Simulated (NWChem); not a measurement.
System: C₃H₇NSi; SMILES C#C[SiH2]NC

```xyz
12

C     -0.8085    -2.5921    -0.0870
C     -0.0916    -1.5968     0.0069
Si     0.9199    -0.0489     0.1254
N      0.1191     1.3905    -0.4361
C     -1.0523     1.9554     0.2150
H     -1.4336    -3.4718    -0.1684
H      2.1470    -0.2318    -0.7193
H      1.2627     0.1375     1.5763
H      0.1390     1.5494    -1.4472
H     -2.0163     1.4638    -0.0600
H     -1.1506     3.0392    -0.0100
H     -0.9467     1.8650     1.3164
```
Atoms are numbered in this order, from 1.

Program: NWChem. Pople sets run with spherical d functions. The geometry was optimised at PBE-D3(BJ)/def2-SVP. Not confirmed as a minimum by frequencies. B3LYP is NWChem's, with the RPA form of VWN correlation. Vertical excitations in the gas phase; the lowest state need not have the same character in each row.

```tsv
level	lowest excitation, singlet (eV)	oscillator strength of that lowest state	lowest state with f > 0.02, singlet (eV)	oscillator strength of that bright state	orbital gap (eV)
PBE/6-31G*, full TDDFT	4.69	0.032	4.69	0.032	4.51
B3LYP/6-31G*, full TDDFT	5.44	0.035	5.44	0.035	6.41
PBE0/6-31G*, full TDDFT	5.58	0.036	5.58	0.036	6.84
Hartree-Fock/6-31G*, TDHF	5.30	0.000	7.72	0.041	13.80
```
